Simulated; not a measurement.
Energy difference 2 R1 → P1 + P2, each structure at its B3LYP-D3(BJ)/def2-TZVP stationary point, reached from a drawn start (curvature not checked).
P1, F5ORe (SMILES [O]=[Re]([F])([F])([F])([F])[F]) (charge 0, multiplicity 1):
| atom | x (Å) | y (Å) | z (Å) |
|---|---|---|---|
| Re | 0.1099 | -0.0002 | 0.0002 |
| O | 1.7949 | -0.0039 | 0.0029 |
| F | -1.7803 | 0.0038 | -0.0028 |
| F | -0.0272 | 1.8356 | 0.0010 |
| F | -0.0351 | -1.8355 | -0.0012 |
| F | -0.0341 | -0.0010 | 1.8355 |
| F | -0.0282 | 0.0011 | -1.8356 |
R1, F4ORe (SMILES [O]=[Re]([F])([F])([F])[F]) (charge 0, multiplicity 2, Z-matrix in Å and degrees):
```
Re
O 1 1.6583
F 1 1.8637 2 107.89
F 1 1.8637 2 107.89 3 179.98
F 1 1.8639 2 107.89 4 -89.96
F 1 1.8639 2 107.90 4 90.03
```
P2, F3ORe (SMILES [O]=[Re]([F])([F])[F]) (charge 0, multiplicity 3):
```csv
atom,x (Å),y (Å),z (Å)
Re,-0.0592,0.1431,0.1410
O,0.8652,1.1215,1.1380
F,0.5810,-1.1191,-1.0998
F,-0.6632,1.1489,-1.3167
F,-0.7238,-1.2945,1.1375
```

P less R. No zero-point or thermal terms; singlets are restricted closed shells; open shells are unrestricted; no spin–orbit coupling. The spin states of the d-block species are the ones drawn and need not be the lowest.

Cores are frozen in the correlated methods.

Codes used: the program with Gaussian orbitals. All values are computed, each at the level named. Elements past Kr take the def2 small-core potentials, without spin–orbit coupling.

Total energies in hartree:

```csv
structure,PBE/def2-TZVPP,PBE0/def2-TZVPP,CCSD(T)/def2-TZVPP
P1,-652.715594,-652.590909,-651.767192
R1,-552.913704,-552.812297,-552.043069
P2,-453.053638,-452.962957,-452.247122
```

Question: Work out the reaction energy at each level in eV (1 hartree = 27.21139 eV), and say how far PBE/def2-TZVPP lies from CCSD(T)/def2-TZVPP.

Answer: 
- PBE/def2-TZVPP: (-652.715594) + (-453.053638) − 2 × (-552.913704) = 0.058176 hartree = 1.583 eV
- PBE0/def2-TZVPP: (-652.590909) + (-452.962957) − 2 × (-552.812297) = 0.070728 hartree = 1.925 eV
- CCSD(T)/def2-TZVPP: (-651.767192) + (-452.247122) − 2 × (-552.043069) = 0.071824 hartree = 1.954 eV
PBE/def2-TZVPP less CCSD(T)/def2-TZVPP: -0.371 eV. CCSD(T)/def2-TZVPP is the level counted from, the highest shown, and no exact or measured value.
